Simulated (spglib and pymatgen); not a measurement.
Film: Ce2Ga10Pd, I4/mmm (No. 139), a = b = 4.4198 Å, c = 26.1756 Å, α = β = γ = 90.00°.

Substrate: GaN, P6₃mc (No. 186), a = b = 3.1889 Å, c = 5.1924 Å, α = β = 90.00°, γ = 120.00°; face (001).

Question: Find a small coincidence cell for low-index faces of Ce2Ga10Pd on GaN (001), and its misfit.

Answer: Several could match; the one computed here: lattice matching after Zur and McGill, cells up to 250 Å², about 3 % in length and 1 % in angle, strain as put on the film; geometry alone, chemistry at the interface ignored.

```csv
film face,film meshes,substrate meshes,area (Å²),side 1 (Å),side 2 (Å),angle (°),strain 1 (%),strain 2 (%)
(001),7,16,140.9,6.38,22.32,81.8,+2.0,+1.0
(100),none,–,–,–,–,–,–,–
(110),3,28,246.6,6.38,38.80,85.3,+2.0,-1.5
(101),none,–,–,–,–,–,–,–
```

GaN: The structure is the DFT-relaxed one (GGA, GGA+U or r2SCAN) of Materials Project entry mp-804.

Structure: Materials Project mp-12746, relaxed with DFT. (spglib and pymatgen; tolerance 0.01 Å.)
